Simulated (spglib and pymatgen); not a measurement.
## TbScGe in I4/mmm

Space group I4/mmm (No. 139); a = 4.240 Å, b = 4.240 Å, c = 15.568 Å, α = 90.00°, β = 90.00°, γ = 90.00°

```tsv
atom	site	symmetry	x	y	z
Tb	4e	4mm	0.0000	0.0000	0.3224
Sc	4c	mmm.	0.0000	0.5000	0.0000
Ge	4e	4mm	0.0000	0.0000	0.1273
```

Question: List all atoms of the conventional cell.

Answer: 12 atoms, in fractional coordinates:

```csv
atom,x,y,z
Tb,0.0000,0.0000,0.3224
Tb,0.0000,0.0000,0.6776
Tb,0.5000,0.5000,0.1776
Tb,0.5000,0.5000,0.8224
Sc,0.0000,0.5000,0.0000
Sc,0.0000,0.5000,0.5000
Sc,0.5000,0.0000,0.0000
Sc,0.5000,0.0000,0.5000
Ge,0.0000,0.0000,0.1273
Ge,0.0000,0.0000,0.8727
Ge,0.5000,0.5000,0.3727
Ge,0.5000,0.5000,0.6273
```

The structure is the DFT-relaxed one (GGA, GGA+U or r2SCAN) of Materials Project entry mp-4395. (spglib and pymatgen; tolerance 0.01 Å.)
